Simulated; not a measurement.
Convergence series on Cs2LiYF6 (P1, 10 atoms in the cell)

```
CELL_PARAMETERS angstrom
      0.00000     4.48083     4.48083
      4.48083     0.00000     4.48083
      4.48083     4.48083     0.00000
ATOMIC_POSITIONS crystal
  Cs 0.25684 0.26770 0.24953
  Cs 0.76184 0.72154 0.75650
  Li 0.48338 0.50250 0.51100
  Y  0.99920 0.00594 0.99490
  F  0.24978 0.23304 0.76340
  F  0.77911 0.74847 0.24029
  F  0.74236 0.24376 0.24982
  F  0.23688 0.78652 0.73286
  F  0.24526 0.73943 0.25073
  F  0.74535 0.25110 0.75097
```

Method: PBE0, default PAW files made with PBE (plane waves).

The starting cell comes from a database of computed structures (which also holds hypothetical and non-ambient phases and stackings), without a prior relaxation at this level. Its atoms were displaced at random from the sites of space group no. 225. The program's pressure includes its estimate of the finite-basis (Pulay) stress. Another mesh or the band path of this cell gives a smaller gap, so this value is not converged in the mesh.

Held fixed: basis.ecutwfc = 30.9 Ry; kpoints.mp_grid.shift = 0.5 0.5 0.5; hamiltonian.xc = pbe0; hamiltonian.pseudopotentials = {kind: paw} (the program's default PAW files); scf.occupations.method = fixed.

ΔF is the free energy per atom less that of the last row (4 4 4).

The series runs over kpoints.mp_grid.grid = 1 1 1; 2 2 2; 3 3 3; 4 4 4.

Task: From which setting on does the energy stay within 1 meV/atom of the last one?

Result: From kpoints.mp_grid.grid = 2 2 2 on; the one before it is off by 2.5 meV/atom.

| kpoints.mp_grid.grid | ΔF (meV/atom) | pressure (GPa) | largest force (eV/Å) | gap on the mesh (eV) | k-points | iterations |
|---|---|---|---|---|---|---|
| 1 1 1 | -2.5 | -0.63 | 0.587 | 11.163 | 1 | 13 |
| 2 2 2 | 0.02 | -0.57 | 0.449 | 10.741 | 4 | 16 |
| 3 3 3 | 0.02 | -0.57 | 0.448 | 10.368 | 14 | 16 |
| 4 4 4 | 0.00 | -0.57 | 0.448 | 10.218 | 32 | 16 |

The gap is read on the k-point mesh of the run and can differ from the gap over the whole zone at this level.

Keys are those of the program.
